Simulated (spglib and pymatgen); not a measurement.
An unreduced description of a crystal follows.

```xyz
36
Lattice="0.0000 7.4327 0.0000 0.0000 7.4327 9.4926 5.8876 7.4327 0.0000" Properties=species:S:1:pos:R:3 pbc="T T T"
As     3.8433    15.5907     9.0090
As     1.0714     6.3936     4.2627
As     4.0152    11.8744     7.3668
As     0.8995    10.1099     2.6205
Ca     3.8115    11.9822     4.1137
Ca     1.1032    10.0021     8.8600
Ca     4.0470     8.2659     2.7696
Ca     0.8677    13.7185     7.5158
Cu     5.4094    12.8251     1.0609
Cu     5.3929    16.5919     5.8072
Cu     2.4656     5.4429     1.0761
Cu     2.4491     9.1087     5.8224
H      0.9213     7.3405     0.9100
H      1.0496    11.0568     5.9733
H      3.8651    10.9275     1.2270
H      3.9934    14.6438     5.6562
O      2.4297     6.5222     3.2148
O      5.4712    13.6895     3.4217
O      0.9578     7.7374     5.4180
O      3.9016    10.5306     6.2116
O      0.4891     8.8136     1.5678
O      3.9569     6.8143     0.6717
O      5.3735    19.1785     8.4148
O      3.4329     9.4543     0.5692
O      1.0131     4.0211     1.4653
O      2.5274    12.0112     8.2078
O      0.9908    10.1775     6.4517
O      0.9802     6.4612     0.4315
O      4.4256    13.1707     6.3141
O      3.9239    11.8068     1.7054
O      5.4288    10.2385     3.6685
O      2.4850    15.4622     7.9610
O      5.3311    15.7275     8.1680
O      1.4818    12.5300     5.3155
O      3.9345    15.5231     5.1778
O      2.3873     9.9731     3.4616
```

Q: Reduce this cell to its standard setting and name the space group.

A: Orthorhombic, point group 222, Pearson symbol oP36; the primitive cell holds 36 atoms. Sites, in one of the equivalent choices of origin:

Space group P2₁2₁2₁ (No. 19); a = 5.888 Å, b = 7.433 Å, c = 9.493 Å, α = β = γ = 90.00°

```csv
atom,site,symmetry,x,y,z
Ca,4a,1,0.0200,0.1332,0.6792
Cu,4a,1,0.7486,0.2466,0.0008
H,4a,1,0.4891,0.0087,0.4833
As,4a,1,0.0146,0.6187,0.1635
O,4a,1,0.0047,0.9379,0.4582
O,4a,1,0.0843,0.7931,0.0526
O,4a,1,0.7547,0.1014,0.2261
O,4a,1,0.2381,0.1371,0.2479
O,4a,1,0.5009,0.3904,0.0671
```

Structure: Materials Project mp-510729, relaxed with DFT. (spglib and pymatgen; tolerance 0.01 Å.)
